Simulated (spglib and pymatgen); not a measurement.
```
CELL_PARAMETERS angstrom
      3.61187     2.08532     9.04719
     -3.61187     2.08532     9.04719
      0.00000    -4.17063     9.04719
ATOMIC_POSITIONS crystal
  Er 0.83310 0.83310 0.83310
  Er 0.16690 0.16690 0.16690
  Al 0.23720 0.56730 0.89700
  Al 0.89700 0.23720 0.56730
  Al 0.56730 0.89700 0.23720
  Al 0.10300 0.43270 0.76280
  Al 0.43270 0.76280 0.10300
  Al 0.76280 0.10300 0.43270
  Al 0.05223 0.05223 0.05223
  Al 0.94777 0.94777 0.94777
  Al 0.50000 0.29100 0.70900
  Al 0.70900 0.50000 0.29100
  Al 0.29100 0.70900 0.50000
  Al 0.61287 0.61287 0.61287
  Al 0.38713 0.38713 0.38713
  Al 0.28163 0.28163 0.28163
  Al 0.71837 0.71837 0.71837
  Al 0.33390 0.00000 0.66610
  Al 0.66610 0.33390 0.00000
  Al 0.00000 0.66610 0.33390
  Ni 0.24170 0.92190 0.58170
  Ni 0.58170 0.24170 0.92190
  Ni 0.92190 0.58170 0.24170
  Ni 0.41830 0.07810 0.75830
  Ni 0.07810 0.75830 0.41830
  Ni 0.75830 0.41830 0.07810
```

### Question
Write the same structure as an XYZ file.

### Answer

```xyz
26
Lattice="3.6119 2.0853 9.0472 -3.6119 2.0853 9.0472 0.0000 -4.1706 9.0472" Properties=species:S:1:pos:R:3 pbc="T T T"
Er     0.0000     0.0000    22.6116
Er     0.0000     0.0000     4.5299
Al    -1.1923    -2.0634    15.3938
Al     2.3831    -0.0008    15.3938
Al    -1.1908     2.0643    15.3938
Al    -1.1908    -2.0643    11.7478
Al    -1.1923     2.0634    11.7478
Al     2.3831     0.0008    11.7478
Al     0.0000     0.0000     1.4177
Al     0.0000     0.0000    25.7239
Al     0.7549    -1.3075    13.5708
Al     0.7549     1.3075    13.5708
Al    -1.5098     0.0000    13.5708
Al     0.0000     0.0000    16.6342
Al     0.0000     0.0000    10.5074
Al     0.0000     0.0000     7.6440
Al     0.0000     0.0000    19.4976
Al    -2.4059     0.0035    18.0944
Al     1.1999     2.0853     9.0472
Al     1.2060     2.0818    18.0944
Ni    -2.4568     0.0004    15.7901
Ni     1.2280    -2.1279    15.7901
Ni     1.2288     2.1274    15.7901
Ni     1.2288    -2.1274    11.3515
Ni    -2.4568    -0.0004    11.3515
Ni     1.2280     2.1279    11.3515
```

The structure is the DFT-relaxed one (GGA, GGA+U or r2SCAN) of Materials Project entry mp-571253. Analysis: spglib and pymatgen, 0.01 Å.
